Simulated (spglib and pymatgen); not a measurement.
Space group Pnma (No. 62); a = 7.3751 Å, b = 5.7220 Å, c = 11.6304 Å, α = 90.00°, β = 90.00°, γ = 90.00°

| atom | site | symmetry | x | y | z |
|---|---|---|---|---|---|
| Ba | 4c | .m. | 0.0233 | 0.2500 | 0.2151 |
| Ba | 4c | .m. | 0.1647 | 0.7500 | 0.4188 |
| Re | 4c | .m. | 0.1693 | 0.7500 | 0.0634 |
| O | 8d | 1 | 0.1763 | 0.0128 | 0.6163 |
| O | 4a | -1 | 0.0000 | 0.0000 | 0.0000 |
| O | 4c | .m. | 0.2225 | 0.2500 | 0.4109 |
| O | 4c | .m. | 0.0186 | 0.7500 | 0.1918 |

All O atoms are moved by 0.15 Å along [001], the rest is kept.

### Question
Give the symmetry of the changed crystal and its independent sites.

### Answer
Orthorhombic, point group mm2 (order 4, from 8), Pearson symbol oP32. Sites in one of the equivalent settings:

Space group Pmn2₁ (No. 31); a = 5.7220 Å, b = 7.3751 Å, c = 11.6304 Å, α = β = γ = 90.00°

```csv
atom,site,symmetry,x,y,z
Ba,2a,m..,0.0000,0.7733,0.2151
Ba,2a,m..,0.0000,0.2733,0.2849
Ba,2a,m..,0.0000,0.0853,0.9188
Ba,2a,m..,0.5000,0.4147,0.0812
Re,2a,m..,0.0000,0.0807,0.5634
Re,2a,m..,0.5000,0.4193,0.4366
O,4b,1,0.2628,0.0737,0.1034
O,4b,1,0.2628,0.5737,0.3708
O,4b,1,0.2500,0.2500,0.4871
O,2a,m..,0.0000,0.9725,0.3980
O,2a,m..,0.0000,0.4725,0.0762
O,2a,m..,0.0000,0.2314,0.6789
O,2a,m..,0.5000,0.2686,0.2953
```

Coordinates from mp-505390 of the Materials Project (computed, not measured). Analysis: spglib and pymatgen, 0.01 Å.
